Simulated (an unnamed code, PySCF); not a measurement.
C3H7BO2, SMILES OC(B(C)C)=O. Atoms are numbered in the order given.

```xyz
13

C     -1.4953     1.3088    -0.3541
B     -0.7360    -0.0357    -0.0973
C     -1.4211    -1.4402    -0.0125
C      0.8301     0.0460     0.1767
O      1.2722     0.1811     1.2980
O      1.6295    -0.0341    -0.9085
H     -2.5293     1.1855    -0.7094
H     -0.9490     1.9955    -1.0213
H     -1.5411     1.8222     0.6279
H     -0.9653    -2.0985     0.7443
H     -2.5118    -1.4032     0.1307
H     -1.2364    -1.9311    -0.9902
H      2.5503     0.0331    -0.5905
```
Charge 0, spin multiplicity 1.

Coordinates come from a B3LYP-D3(BJ)/def2-SVP optimisation. Other conformers were not sampled.

Two levels are set side by side: PBE-D3(BJ)/def2-SVP (unnamed code) and B3LYP-D3(BJ)/def2-SVP (unnamed code). Each level has its own optimised geometry; the coordinates shown are those of the second. Frequencies come from the Hessian of PySCF at each geometry. Differences are taken from unrounded values.

```tsv
quantity	B3LYP-D3(BJ)
mean bond length (Å)	1.240
bond C1–B2 (Å)	1.565
bond B2–C3 (Å)	1.565
bond B2–C4 (Å)	1.592
bond C4–O5 (Å)	1.213
bond C4–O6 (Å)	1.350
bond C1–H7 (Å)	1.100
bond C1–H8 (Å)	1.102
bond C1–H9 (Å)	1.109
bond C3–H10 (Å)	1.102
bond C3–H11 (Å)	1.101
bond C3–H12 (Å)	1.109
bond O6–H13 (Å)	0.976
highest harmonic wavenumber (cm⁻¹)	3681
mean harmonic wavenumber (cm⁻¹)	1336
zero-point energy (kcal/mol)	63.01
```

**Question.** What does PBE-D3(BJ) give, and how far is it from B3LYP-D3(BJ)? (An estimate is asked for; the answer gives what the named calculation found.)

**Answer.** 
```csv
quantity,PBE-D3(BJ),PBE-D3(BJ) minus B3LYP-D3(BJ)
mean bond length (Å),1.247,0.007
bond C1–B2 (Å),1.569,0.004
bond B2–C3 (Å),1.568,0.003
bond B2–C4 (Å),1.592,0.000
bond C4–O5 (Å),1.225,0.012
bond C4–O6 (Å),1.356,0.006
bond C1–H7 (Å),1.107,0.007
bond C1–H8 (Å),1.110,0.007
bond C1–H9 (Å),1.116,0.007
bond C3–H10 (Å),1.108,0.007
bond C3–H11 (Å),1.108,0.007
bond C3–H12 (Å),1.117,0.008
bond O6–H13 (Å),0.987,0.010
highest harmonic wavenumber (cm⁻¹),3542,-140
mean harmonic wavenumber (cm⁻¹),1300,-36
zero-point energy (kcal/mol),61.32,-1.69
```

GGA bonds tend to be longer and softer than those of functionals with exact exchange. Differences between two approximate levels are no errors against the true value.
